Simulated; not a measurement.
A thermal frame of LaB6 (CaB6 type), cell La8B48, with the crystal as the starting point [in the run: it stayed crystalline; mean temperature 2771 K (target 2740 K); density 4.35 g/cm³, volume +8 % from the start crystal's; mean pressure 1.0 GPa against a target of 0], from MD with PBE at 2740 K. Calculation: PBE (plane waves, PAW).

```yaml
plane_wave_cutoff: 420 eV
k-points: one point, (1/4, 1/4, 1/4)
Fermi-Dirac width: 0.236 eV
spin: not polarised; no spin-orbit coupling
```

A check of the k-sampling: on the last frame of the same run a denser mesh moved the PBE forces by 0.060 eV/Å rms, the static pressure by 0.04 GPa and the free energy by 3 meV/atom.

```
CELL_PARAMETERS angstrom
      8.53800     0.00000     0.00000
      0.00000     8.53800     0.00000
      0.00000     0.00000     8.53800
ATOMIC_POSITIONS crystal
  B  0.42071 0.30857 0.19005
  B  0.27715 0.09609 0.15638
  B  0.24725 0.40270 0.22705
  B  0.12508 0.21176 0.18364
  B  0.27853 0.25222 0.34164
  B  0.29132 0.26000 0.05092
  La 0.02237 0.98341 0.99568
  B  0.41220 0.25083 0.64495
  B  0.26606 0.11823 0.72155
  B  0.24249 0.44292 0.68723
  B  0.10056 0.26203 0.67930
  B  0.29370 0.30257 0.84112
  B  0.25958 0.24153 0.53297
  La 0.03316 0.04447 0.42249
  B  0.44923 0.79496 0.21425
  B  0.25699 0.60762 0.24075
  B  0.27453 0.93026 0.24408
  B  0.11499 0.77851 0.25451
  B  0.27167 0.75664 0.39795
  B  0.27159 0.78027 0.10332
  La 0.98622 0.49222 0.93990
  B  0.42592 0.77787 0.75370
  B  0.24557 0.64466 0.70963
  B  0.28255 0.94441 0.74305
  B  0.11823 0.78961 0.70635
  B  0.21489 0.78642 0.85527
  B  0.24268 0.82152 0.56027
  La 0.01709 0.53965 0.49300
  B  0.91889 0.25857 0.17796
  B  0.76009 0.12710 0.19865
  B  0.75145 0.43907 0.21357
  B  0.63069 0.28933 0.19145
  B  0.81845 0.29398 0.33491
  B  0.76079 0.27155 0.03186
  La 0.51289 0.06332 0.95432
  B  0.92116 0.25606 0.72971
  B  0.74711 0.12642 0.69355
  B  0.77418 0.42881 0.67829
  B  0.61211 0.26330 0.65005
  B  0.74334 0.27695 0.83314
  B  0.81270 0.26620 0.53144
  La 0.49098 0.08548 0.43224
  B  0.91874 0.75456 0.19144
  B  0.78173 0.63434 0.21110
  B  0.74005 0.92799 0.19153
  B  0.61822 0.73221 0.21781
  B  0.74795 0.76315 0.36386
  B  0.78142 0.76358 0.05382
  La 0.51281 0.52001 0.95170
  B  0.91122 0.79527 0.70198
  B  0.75152 0.62257 0.69750
  B  0.76782 0.93139 0.70586
  B  0.63174 0.77860 0.73683
  B  0.77418 0.76332 0.86090
  B  0.76170 0.78750 0.56017
  La 0.55053 0.52747 0.48184
```

**Question.** Give the forces on all atoms (eV/Å), the static pressure (no kinetic part).

**Answer.** 
| atom | Fx Fy Fz |
|---|---|
| B1 | 1.551 -1.737 1.635 |
| B2 | -0.084 1.519 2.509 |
| B3 | -0.117 2.034 -1.466 |
| B4 | -0.632 4.091 0.026 |
| B5 | -1.829 0.266 -1.567 |
| B6 | -1.459 1.737 -2.128 |
| La7 | -0.662 0.322 -1.556 |
| B8 | 0.603 2.310 4.092 |
| B9 | -0.242 5.730 -0.895 |
| B10 | 0.439 -2.017 1.823 |
| B11 | 3.887 0.772 1.232 |
| B12 | -1.176 -1.437 -1.366 |
| B13 | -1.674 1.733 1.201 |
| La14 | -1.155 -0.994 1.190 |
| B15 | -5.139 -0.893 -0.025 |
| B16 | -0.272 1.292 -0.212 |
| B17 | 0.799 -3.415 -1.613 |
| B18 | 1.099 -0.705 -2.361 |
| B19 | 0.280 0.101 -4.748 |
| B20 | -0.908 -1.972 -1.453 |
| La21 | 1.269 0.773 0.358 |
| B22 | -2.339 0.598 -1.454 |
| B23 | 2.557 -0.796 -0.264 |
| B24 | -0.096 -5.476 -1.362 |
| B25 | -4.516 1.337 -2.197 |
| B26 | 5.122 -0.857 5.614 |
| B27 | 1.707 -0.658 4.536 |
| La28 | -0.228 0.169 -1.524 |
| B29 | 1.548 -0.605 -1.363 |
| B30 | -0.360 0.054 -0.518 |
| B31 | 2.077 -0.015 -1.212 |
| B32 | -2.112 -0.309 0.425 |
| B33 | -2.176 -1.186 1.480 |
| B34 | 0.226 0.396 1.434 |
| La35 | 0.730 -1.276 -0.728 |
| B36 | -3.118 0.540 -2.382 |
| B37 | 1.676 -0.157 -0.284 |
| B38 | -0.455 -1.985 0.894 |
| B39 | 1.039 1.077 1.691 |
| B40 | 0.934 0.146 -0.152 |
| B41 | -2.042 1.157 1.912 |
| La42 | 3.053 -4.387 -0.919 |
| B43 | 2.803 2.836 2.672 |
| B44 | -1.490 -4.405 0.261 |
| B45 | 1.274 -1.628 1.101 |
| B46 | 1.325 2.870 -0.775 |
| B47 | 1.327 2.188 -0.741 |
| B48 | -1.150 0.969 0.474 |
| La49 | -0.187 0.593 0.506 |
| B50 | 1.203 -1.280 0.347 |
| B51 | 2.191 1.257 0.634 |
| B52 | -0.811 -0.570 0.403 |
| B53 | -3.441 0.148 -1.527 |
| B54 | 1.167 0.249 -0.343 |
| B55 | -0.296 -1.119 0.222 |
| La56 | -1.719 0.614 -1.535 |
static pressure (no kinetic part): -3.61 GPa
